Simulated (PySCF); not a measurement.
These are PBE0-D4/def2-TZVP // PBE0-D4/def2-SVP in PySCF values and carry that method's errors. All species are isolated molecules in the gas phase. One relaxed conformer stands for a flexible species; it need not be the lowest. 

Reference species (SMILES): `O=C1CC=CC=N1` (neutral, multiplicity 1).

```json
{
  "LUMO": "-2.46 eV",
  "HOMO": "-7.25 eV"
}
```

Changed species: `Oc1ccccn1` (H–O–C–N torsion 0°).

### Question
Predict the effect on the LUMO and HOMO.

### Answer
the LUMO rises by 1.66 eV, to -0.80 eV; the HOMO increases by 0.35 eV, to -6.90 eV.
